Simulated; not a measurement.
## CuSn2 (built on the sites of a database entry of Zr2Cu): relaxing the cell for a phonon run

Aim: bring CuSn2 (built on the sites of a database entry of Zr2Cu) to small forces and stress, as phonons need.

Program: an electronic-structure code. Level of theory: DFT PBEsol, scalar-relativistic, plane waves, PAW. Results are calculated unless marked as measured.

The structure was built from a prototype and need not be the compound's stable phase.

**1. The structure**

Symmetry: I4/mmm, No. 139, tetragonal system. Conventional cell: a = 2.797 Å, b = 2.797 Å, c = 9.712 Å, α = 90.00°, β = 90.00°, γ = 90.00°. Sn has 4 Cu at 2.52 Å and 8 Sn at 2.64 to 2.80 Å nearest. Nearest to Cu lie 8 Sn at 2.52 Å and 4 Cu at 2.80 Å. Farther neighbours are not listed.

Coordinates:

```cif
data_structure
_symmetry_space_group_name_H-M 'I4/mmm'
_symmetry_Int_Tables_number 139
_cell_length_a 2.7968
_cell_length_b 2.7968
_cell_length_c 9.7121
_cell_angle_alpha 90.000
_cell_angle_beta 90.000
_cell_angle_gamma 90.000
_cell_volume 75.97
loop_
_atom_site_label
_atom_site_type_symbol
_atom_site_symmetry_multiplicity
_atom_site_Wyckoff_symbol
_atom_site_fract_x
_atom_site_fract_y
_atom_site_fract_z
_atom_site_occupancy
Sn1 Sn 4 e 0.00000 0.00000 0.34000 1
Cu1 Cu 2 a 0.00000 0.00000 0.00000 1
```

**2. A coarse first look**

First a cheap look: the gap decides the mesh and the occupations, the pressure tells how far the cell has to move.

Contents of input.yaml:

```yaml
crystal:
  lattice:
    - [-1.39838, 1.39838, 4.85603]
    - [1.39838, -1.39838, 4.85603]
    - [1.39838, 1.39838, -4.85603]
  atoms:
    - { symbol: Sn, position: [0.34, 0.34, 0.0] }
    - { symbol: Sn, position: [0.66, 0.66, 0.0] }
    - { symbol: Cu, position: [0.0, 0.0, 0.0] }
kpoints:
  mp_grid: { grid: [8, 8, 8] }
hamiltonian:
  xc: pbesol
scf:
  occupations: { method: gaussian, width: 0.1 }
output:
  forces: true
  stress: true
  eigenvalues: true
```

Launch:

```bash
$ dft run input.yaml --threads 8 --pin off --max-ram 14336MiB --backend cpu --events-out ev --progress --plain --runs-dir out
```

Numbers of over 12 decimals in the logs are rounded to 6 here.

Output:

```text
[...]
k-point 0: bands = [... 20 lower, 19.2345, 19.3743, 28.0232, 28.0232, 29.7539, 29.7539, 31.2461, 32.5032, ... 1 higher]
  k-point 1: bands = [... 20 lower, 19.1767, 19.3457, 25.3353, 25.4281, 27.3166, 27.5691, 34.4888, 35.0706, ... 1 higher]
  k-point 2: bands = [... 20 lower, 19.8304, 20.0759, 22.5409, 22.5598, 24.2110, 25.3605, 31.5486, 34.5722, ... 1 higher]
  k-point 58: bands = [... 20 lower, 19.3758, 21.5286, 26.1437, 26.1437, 27.2843, 31.2153, 32.6849, 34.4421, ... 1 higher]
[key lines of the parts left out:]
SCF converged after 8 iterations
Free energy (F): -18482.058893 eV
Fermi energy:    24.004543 eV
P = ⅓ Tr σ = 119.5562 GPa (1195.562 kbar)
```

Elapsed: 1.1 s, on 8 threads of Arm Neoverse V2, shared host; peak memory 0.42 GiB; 4.2 s of CPU time.

Numbers from this step:

* pressure: 119.6 GPa
* volume per atom: 12.66 Å³
* gap on the k-mesh: 0 eV

The coarse mesh shows no gap and a pressure of 119.6 GPa.

**3. Rough relaxation**

The start is far from rest, so a relaxation with loose tolerances brings it close first.

Changes to input.yaml since step 2:

```diff
@@ -10,3 +10,3 @@
 kpoints:
-  mp_grid: { grid: [8, 8, 8] }
+  mp_grid: { grid: [10, 10, 10] }
 hamiltonian:
@@ -19 +19,6 @@
   eigenvalues: true
+relax:
+  adjacent_minimum: "off"
+  f_tol: 0.05
+  max_steps: 80
+  cell: { stress_tol: 0.5 }
```

Output:

```text
[...]
Crystal: 3 atoms, lattice volume = 37.983 Å³
Basis set: ecut = 420 eV, 749 PW (Γ), FFT grids on a1+a3, a2+a3, a3, exchange–correlation on 40×40×72 points (8 copies of the dense FFT grid, shifted against one another)
Bands: 29, of which v1, the nominal top of the filled ones, is band 24 counted from 1 (23 counted from 0)
Symmetry: 16 space group operations
[...]
F+E_penalty+E_count = -18488.08556547 eV   max|allowed force component| = 9.710e-5 eV/Å   (the final SCF, on the basis selected at the relaxed cell)
  cell:  # Å, volume = 62.6087 Å³
    - [-1.575342, 1.575342, 6.307033]
    - [1.575342, -1.575342, 6.307033]
    - [1.575342, 1.575342, -6.307033]
  atoms:
    - { symbol: Sn, position: [0.360448, 0.360448, 0] }
    - { symbol: Sn, position: [0.639552, 0.639552, 0] }
    - { symbol: Cu, position: [2.381538658776554e-19, 2.3815386587765356e-19, 0] }
[key lines of the parts left out:]
SCF converged after 6 iterations
Free energy (F): -18488.085565 eV
Fermi energy:    12.679508 eV
P = ⅓ Tr σ = 0.0121 GPa (0.121 kbar)
```

It took 13 s on 8 threads; peak memory 0.54 GiB; 90 s of CPU time.

The steps of the relaxation:

| step | energy less that of the first step (eV) | largest force component (eV/Å) | pressure (GPa) | volume (Å³) |
| --- | --- | --- | --- | --- |
| 1 | 0.0000 | 4.3505 | 120.17 | 37.98 |
| 2 | -3.3506 | 0.9214 | 60.99 | 43.44 |
| 3 | -4.7987 | 0.4198 | 31.70 | 48.44 |
| 4 | -5.5311 | 0.2662 | 11.88 | 53.86 |
| 5 | -5.7004 | 0.2205 | 1.47 | 57.77 |
| 6 | -5.7104 | 0.1377 | 0.59 | 58.10 |
| 7 | -5.7133 | 0.0112 | 0.09 | 58.36 |
| 8* | -5.8845 | 0.0280 | 4.93 | 58.36 |
| 9 | -5.9441 | 0.0124 | 1.19 | 61.17 |
| 10 | -5.9644 | 0.0825 | -0.14 | 62.74 |
| 11 | -5.9727 | 0.0243 | -0.07 | 62.62 |
| 12 | -5.9760 | 0.0004 | 0.02 | 62.61 |
| 13* | -5.9782 | 0.0001 | 0.01 | 62.61 |

Relaxation steps marked * repeat the geometry before them on a plane-wave basis chosen anew for their cell, so energy and pressure can jump there.

Forces are held to the 16 operations that the run works with; a distortion that breaks them can't arise in this run.

| cell as run | before | after | change |
| --- | --- | --- | --- |
| a (Å) | 5.243 | 6.689 | +27.6 % |
| b (Å) | 5.243 | 6.689 | +27.6 % |
| c (Å) | 5.243 | 6.689 | +27.6 % |
| α (°) | 149.06 | 152.76 | +2.5 % |
| β (°) | 149.06 | 152.76 | +2.5 % |
| γ (°) | 44.32 | 38.91 | -12.2 % |
| volume (Å³/atom) | 12.66 | 20.87 | +64.8 % |

The atoms that moved most (Å, as changes of fractional coordinates times the final cell):

| atom | dx | dy | dz | length |
| --- | --- | --- | --- | --- |
| Sn1 | 0.000 | 0.000 | 0.258 | 0.258 |
| Sn2 | 0.000 | 0.000 | -0.258 | 0.258 |

The relaxed structure:

```xyz
3
Lattice="-1.5753 1.5753 6.3070 1.5753 -1.5753 6.3070 1.5753 1.5753 -6.3070" Properties=species:S:1:pos:R:3 pbc="T T T"
Sn    0.0000    0.0000    4.5467
Sn    0.0000    0.0000    8.0674
Cu    0.0000    0.0000    0.0000
```

Numbers from this step:

```
pressure        : 0.01205 GPa
volume per atom : 20.87 Å³
```

In this step the volume went from 12.66 to 20.87 Å³/atom.

**4. Bringing the structure to rest**

Harmonic phonons are second derivatives at a point where the forces vanish, and they are wanted at zero stress, so atoms and cell are relaxed first.

Contents of input.yaml:

```yaml
crystal:
  lattice:
    - [-1.5753420433, 1.5753420433, 6.307032732]
    - [1.5753420433, -1.5753420433, 6.307032732]
    - [1.5753420433, 1.5753420433, -6.307032732]
  atoms:
    - { symbol: Sn, position: [0.3604477025, 0.3604477025, 0.0] }
    - { symbol: Sn, position: [0.6395522975, 0.6395522975, 0.0] }
    - { symbol: Cu, position: [0.0, 0.0, 0.0] }
kpoints:
  mp_grid: { grid: [16, 16, 16] }
hamiltonian:
  xc: pbesol
scf:
  occupations: { method: gaussian, width: 0.1 }
output:
  forces: true
  stress: true
  eigenvalues: true
  write_density: true
  write_potential: true
  elf: true
  volumetric_format: npy
relax:
  adjacent_minimum: "off"
  f_tol: 0.005
  max_steps: 80
  cell: { stress_tol: 0.05 }
```

Output:

```text
[...]
Crystal: 3 atoms, lattice volume = 62.609 Å³
Basis set: ecut = 420 eV, 1241 PW (Γ), FFT grids on a1−a2, a2, a1+a3, exchange–correlation on 60×90×48 points (8 copies of the dense FFT grid, shifted against one another)
Bands: 29, of which v1, the nominal top of the filled ones, is band 24 counted from 1 (23 counted from 0)
[... 1 set-up line left out ...]
[...]
k-points: 349 of 4096
[...]
SCF iter   1: F=—  HF=-18488.102128 eV  |F-HF|=—  |Δ(HF+E_count)|=         —  Δρ=1.10e-2  dr2=5.30e-2  ethr=1.77e-3  ⟨swp⟩=6.2  Hψ=42899  notcnv=0
[...]
SCF iter   7: F=-18488.092428 eV  HF=-18488.092428 eV  |F-HF|=8.68e-9  |Δ(HF+E_count)|=   3.83e-8  Δρ=9.66e-6  dr2=4.51e-8  ethr=2.13e-10  ⟨swp⟩=11.1  Hψ=78387  notcnv=0
SCF 1 converged in 7 iterations: F = -18488.092428 eV  dr2 = 4.51e-8
[...]
relax step   1: F+E_penalty+E_count = -18488.09242819 eV  Δ(F+E_penalty+E_count) = +0.000e0 eV  max|allowed force component| = 3.318e-2 eV/Å  Δτ_max = 0.0000 Å  P = -0.155 GPa  Ω = 62.609 Å³  (7 SCF iters, dr2 threshold 1.00e-7 eV, accepted)
Crystal: 3 atoms, lattice volume = 62.725 Å³
[...]
SCF iter   6: F=-18488.092635 eV  HF=-18488.092635 eV  |F-HF|=1.50e-8  |Δ(HF+E_count)|=   8.16e-8  Δρ=4.14e-6  dr2=1.90e-8  ethr=2.63e-10  ⟨swp⟩=9.4  Hψ=67416  notcnv=0
SCF 2 converged in 6 iterations: F = -18488.092635 eV  dr2 = 1.90e-8
relax step   2: F+E_penalty+E_count = -18488.09263492 eV  Δ(F+E_penalty+E_count) = -2.067e-4 eV  max|allowed force component| = 3.144e-2 eV/Å  Δτ_max = 0.0149 Å  P = +0.003 GPa  Ω = 62.725 Å³  energy of the carried Pulay correction = -3.921e-5 eV  (6 SCF iters, dr2 threshold 1.24e-7 eV, accepted)
Crystal: 3 atoms, lattice volume = 62.606 Å³
[...]
SCF iter   6: F=-18488.092886 eV  HF=-18488.092886 eV  |F-HF|=3.86e-9  |Δ(HF+E_count)|=   1.64e-9  Δρ=2.05e-6  dr2=5.42e-9  ethr=5.30e-11  ⟨swp⟩=5.9  Hψ=57697  notcnv=0
SCF 3 converged in 6 iterations: F = -18488.092886 eV  dr2 = 5.42e-9
relax step   3: F+E_penalty+E_count = -18488.09288604 eV  Δ(F+E_penalty+E_count) = -2.511e-4 eV  max|allowed force component| = 4.976e-3 eV/Å  Δτ_max = 0.0061 Å  P = +0.027 GPa  Ω = 62.606 Å³  energy of the carried Pulay correction = +1.049e-6 eV  (6 SCF iters, dr2 threshold 6.18e-8 eV, accepted)
[...]
relax step   4: F+E_penalty+E_count = -18488.09287197 eV  Δ(F+E_penalty+E_count) = +1.408e-5 eV  max|allowed force component| = 2.997e-3 eV/Å  Δτ_max = 0.0003 Å  P = -0.051 GPa  Ω = 62.684 Å³  energy of the carried Pulay correction = -2.550e-5 eV  (6 SCF iters, dr2 threshold 1.83e-8 eV, accepted)
[...]
relax step   5: F+E_penalty+E_count = -18488.09290657 eV  Δ(F+E_penalty+E_count) = -3.461e-5 eV  max|allowed force component| = 9.960e-4 eV/Å  Δτ_max = 0.0004 Å  P = +0.029 GPa  Ω = 62.608 Å³  energy of the carried Pulay correction = +2.550e-7 eV  (6 SCF iters, dr2 threshold 1.38e-8 eV, accepted)
[...]
SCF iter   9: F=-18488.092902 eV  HF=-18488.092902 eV  |F-HF|=1.09e-11  |Δ(HF+E_count)|=  3.64e-12  Δρ=4.77e-10  dr2=2.56e-16  ethr=1.00e-12  ⟨swp⟩=2.9  Hψ=27682  notcnv=0
SCF 6 converged in 9 iterations: F = -18488.092902 eV  dr2 = 2.56e-16
relax step   6: F+E_penalty+E_count = -18488.09290214 eV  Δ(F+E_penalty+E_count) = +4.430e-6 eV  max|allowed force component| = 9.883e-4 eV/Å  Δτ_max = 0.0000 Å  P = +0.029 GPa  Ω = 62.608 Å³  stress off target by 2.94e-2 GPa  SCF on the basis re-selected at this cell (its energy is not comparable with the rows above)  (9 SCF iters)
basis re-selected at this cell: Δ(F+E_penalty+E_count) = +4.430e-6 eV, ΔP = +0.000 GPa vs the last step (what re-selecting the basis moved, of the pressure what is left beyond the Pulay correction that the steps carried, after the strain that the cell walked since its last selection, with what the two solves' SCF thresholds leave and, on support functions, any second-order correction that the steps lacked; it is no m [...]
SCF converged after 9 iterations
Free energy (F): -18488.092902 eV
[...]
Internal energy: -18488.087124 eV  (E = F + TS)
E sigma→0 (E₀):  -18488.090013 eV
Entropy (-TS):   -0.005778 eV (-1.926 meV/atom)
Fermi energy:    12.682699 eV
[...]
--- Forces (eV/Å), atoms counted from 1 ---
  atom   1  Sn     0.00000000    -0.00000000    -0.00098831
  atom   2  Sn     0.00000000    -0.00000000     0.00098831
  atom   3  Cu    -0.00000000    -0.00000000     0.00000000
  max |Σ_I F_I| component: 2.82e-18 eV/Å
--- Stress (GPa, compression-positive) ---
        0.029412       0.000000       0.000000
        0.000000       0.029412       0.000000
       -0.000000       0.000000       0.026966
  P = ⅓ Tr σ = 0.0286 GPa (0.286 kbar)
--- Band table (eV; the first three rows and the last of 349) ---
  k-point 0: bands = [... 20 lower, 9.5464, 9.7232, 15.9636, 17.2252, 17.2252, 17.8707, 17.8707, 19.5182, ... 1 higher]
  k-point 1: bands = [... 20 lower, 9.5552, 9.6973, 15.8325, 16.5080, 16.5856, 17.0372, 17.4126, 19.7754, ... 1 higher]
  k-point 2: bands = [... 20 lower, 9.5798, 9.6221, 15.0966, 15.3024, 15.3511, 15.6676, 17.2355, 20.1121, ... 1 higher]
  k-point 348: bands = [... 20 lower, 9.7233, 10.5292, 11.6055, 16.3684, 16.3684, 19.6296, 19.6296, 20.4963, ... 1 higher]
--- Relaxed structure (5 steps of the walk, 5 accepted, 1 SCFs on fresh bases) ---
[...]
cell:  # Å, volume = 62.6080 Å³
    - [-1.571574, 1.571574, 6.337238]
    - [1.571574, -1.571574, 6.337238]
    - [1.571574, 1.571574, -6.337238]
  atoms:
    - { symbol: Sn, position: [0.361134, 0.361134, 0] }
    - { symbol: Sn, position: [0.638866, 0.638866, 0] }
    - { symbol: Cu, position: [0, 0, 0] }
```

Elapsed: 25 s, on 8 threads; peak memory 0.84 GiB; 3.1 min of CPU time.

Relaxation path:

| step | energy less that of the first step (eV) | largest force component (eV/Å) | pressure (GPa) | volume (Å³) |
| --- | --- | --- | --- | --- |
| 1 | 0.0000 | 0.0332 | -0.15 | 62.61 |
| 2 | -0.0002 | 0.0314 | 0.00 | 62.72 |
| 3 | -0.0005 | 0.0050 | 0.03 | 62.61 |
| 4 | -0.0004 | 0.0030 | -0.05 | 62.68 |
| 5 | -0.0005 | 0.0010 | 0.03 | 62.61 |
| 6* | -0.0005 | 0.0010 | 0.03 | 62.61 |

Relaxation steps marked * repeat the geometry before them on a plane-wave basis chosen anew for their cell, so energy and pressure can jump there.

Forces are held to the 16 operations that the run works with; a distortion that breaks them can't arise in this run.

| conventional cell, symmetrised | before | after | change |
| --- | --- | --- | --- |
| a (Å) | 3.151 | 3.143 | -0.2 % |
| b (Å) | 3.151 | 3.143 | -0.2 % |
| c (Å) | 12.614 | 12.674 | +0.5 % |
| volume (Å³/atom) | 20.87 | 20.87 | -0.0 % |

The relaxed structure:

```xyz
3
Lattice="-1.5716 1.5716 6.3372 1.5716 -1.5716 6.3372 1.5716 1.5716 -6.3372" Properties=species:S:1:pos:R:3 pbc="T T T"
Sn    0.0000    0.0000    4.5772
Sn    0.0000    0.0000    8.0973
Cu    0.0000    0.0000    0.0000
```

This step gave:

* pressure: 0.02860 GPa

Electrostatic potential energy in the ab plane of the cell as run, not the conventional one, at fractional z = 0.000, with atoms of Sn and Cu within 0.2 Å of it. With pseudopotentials it is smooth inside the atoms' cores, unlike the true potential.

Values in eV, 10 rows by 16 columns, each cell a mean:
```
-34 -35 -17   8  13  11   9   9  12  14  15  15  15  14   6 -17
  2 -13 -16   0  11  10   0  -5  -2   2  10  14  16  16  15  13
 14  12  10  10  12  12   6  -4  15  24   7   2  12  15  15  15
 13   9   6   7  11  13  13   7   0  26  39  23   0   9  14  15
 13   8  -4  -4  -1   1  10  13  10   1   9  24  10  -4   9  14
 14  13   3  -1  28  28   6   2  12  13   9   1  -3  -5   3  11
 14  15  14   6   4  29  39  17  -1  10  14  13  11   9   9  12
 14  15  16  15  10   1   8  15  -1  -2  10  12   9   6   9  12
  4  13  15  16  15  14  10   2  -2  -1   7  11   7 -14 -26 -16
-32 -13  10  14  15  14  14  14  13  11  12  13  13   2 -28 -35
```
Columns run along a (6.7 Å; values clipped at the 3rd and 97th percentile), rows up along b (6.7 Å). Atoms in or near the plane, at fractional coordinates: Sn at (0.36, 0.36), Sn at (0.64, 0.64), Cu at (0.00, 0.00).

Valence density in the ab plane of the cell as run, not the conventional one, at fractional z = 0.000, with atoms of Sn and Cu within 0.2 Å of it. It is the smooth field of the valence electrons, not physical close to the nuclei.

Ten steps, logarithmic in the rise over the least value, from '_' (0 e/Å³) to '@' (47 e/Å³), each cell a mean:
```
@@%%++..__________________________::**
**##**::____________________________::
::====--..____........________________
__..::::..____..::----::..____________
________________..==++++--..__________
________________..--++****--..________
__________________..==**##**--..______
____......__________::==****++::______
____..::--::..________::==++++--..____
____..::====--..________..--==--..____
______..==****==::________....::..____
______..::++##**==..__________....____
________..--**##**--..________________
__________..--++**==::________________
____________..::====--..______....____
______________....::::..______::--::..
::________________......______::==**++
**::__________________________..==##%%
@@**::__________________________::**@@
```
Columns run along a (6.7 Å), rows up along b (6.7 Å). Atoms in or near the plane, at fractional coordinates: Sn at (0.36, 0.36), Sn at (0.64, 0.64), Cu at (0.00, 0.00).

ELF in the ab plane of the cell as run, not the conventional one, at fractional z = 0.000, with atoms of Sn and Cu within 0.2 Å of it. It is the smooth field of the valence electrons, not physical close to the nuclei.

Ten even steps from '0' (0.00) to '9' (0.79), each cell a mean:
```
9832333443322222225
4642234444432111222
2332234344444211122
2222223333344421112
3322223332113442112
3433323333000344212
3443333333200035422
3443333333310014432
3443333332332013443
3443212332233223444
3344200133333333444
3244310013333333344
3124430002333333443
3112443101333222333
3211244322333322223
2211124443333322222
2221112444444422343
4222212234444432268
9422323333333332249
```
Columns run along a (6.7 Å), rows up along b (6.7 Å). Atoms in or near the plane, at fractional coordinates: Sn at (0.36, 0.36), Sn at (0.64, 0.64), Cu at (0.00, 0.00).

In this step the volume went from 20.87 to 20.87 Å³/atom.

**5. Tight relaxation**

Phonons need a cell at rest on their own settings, so the relaxation is repeated with tight tolerances on forces and stress on the k mesh and occupations of the first response run.

Contents of input.yaml:

```yaml
crystal:
  lattice:
    - [-1.5715738005, 1.5715738005, 6.3372380141]
    - [1.5715738005, -1.5715738005, 6.3372380141]
    - [1.5715738005, 1.5715738005, -6.3372380141]
  atoms:
    - { symbol: Sn, position: [0.3611337021, 0.3611337021, 0.0] }
    - { symbol: Sn, position: [0.6388662979, 0.6388662979, 0.0] }
    - { symbol: Cu, position: [0.0, 0.0, 0.0] }
kpoints:
  mp_grid: { grid: [16, 16, 16] }
hamiltonian:
  xc: pbesol
scf:
  occupations: { method: methfessel_paxton, width: 0.15 }
output:
  forces: true
  stress: true
  eigenvalues: true
relax:
  adjacent_minimum: "off"
  f_tol: 0.001
  max_steps: 60
  cell: { stress_tol: 0.01 }
```

Output:

```text
[...]
Crystal: 3 atoms, lattice volume = 62.608 Å³
Basis set: ecut = 420 eV, 1241 PW (Γ), FFT grids on a1+a3, a2+a3, a3, exchange–correlation on 48×48×90 points (8 copies of the dense FFT grid, shifted against one another)
Bands: 29, of which v1, the nominal top of the filled ones, is band 24 counted from 1 (23 counted from 0)
[... 1 set-up line left out ...]
[...]
--- Relaxed structure (3 steps of the walk, 3 accepted, 1 SCFs on fresh bases) ---
[...]
cell:  # Å, volume = 62.6389 Å³
    - [-1.571458, 1.571458, 6.341300]
    - [1.571458, -1.571458, 6.341300]
    - [1.571458, 1.571458, -6.341300]
  atoms:
    - { symbol: Sn, position: [0.361168, 0.361168, 0] }
    - { symbol: Sn, position: [0.638832, 0.638832, 0] }
    - { symbol: Cu, position: [0, 0, 0] }
[key lines of the parts left out:]
SCF converged after 7 iterations
Free energy (F): -18488.089926 eV
Fermi energy:    12.673911 eV
P = ⅓ Tr σ = -0.0048 GPa (-0.048 kbar)
```

Elapsed: 14 s, on 8 threads; peak memory 0.83 GiB; 1.8 min of CPU time.

Little changed from the start: no atom moved by 0.005 Å and no cell edge by 0.1 %.

This step gave:

```yaml
pressure: -0.004782 GPa
volume_per_atom: 20.88 Å³
```

The largest force component left is 0.51 meV/Å and the pressure is -0.005 GPa, within the tolerances set. The cell now holds 20.88 Å³/atom.

**6. What came out**

```json
{
 "space group after relaxation (within 0.01 Å)": "I4/mmm",
 "lattice constant a": "3.143 Å",
 "lattice constant b": "3.143 Å",
 "lattice constant c": "12.683 Å",
 "volume per atom": "20.9 Å³"
}
```

**Reading.** The largest force component left is 0.51 meV/Å and the pressure is -0.005 GPa, within the tolerances set. The cell now holds 20.88 Å³/atom. The relaxation keeps the symmetry of its start, so it says nothing on stability against lower symmetry. The runs are without spin polarisation, although the cell has an odd electron count. Spin-orbit coupling is left out, which can matter for the heavy elements here. The starting cell was built on a prototype and not taken from a measurement, so the phase need not exist.

[Logs are printed without paths, hosts, clocks, repeated set-up lines and the standing remarks that a program may print on its own settings, such as how far it seeks lower states.]

[Hosts, paths, dates, database ids (printed as entryN), source tags and the programs' standing remarks are cut or masked in the printed files.]
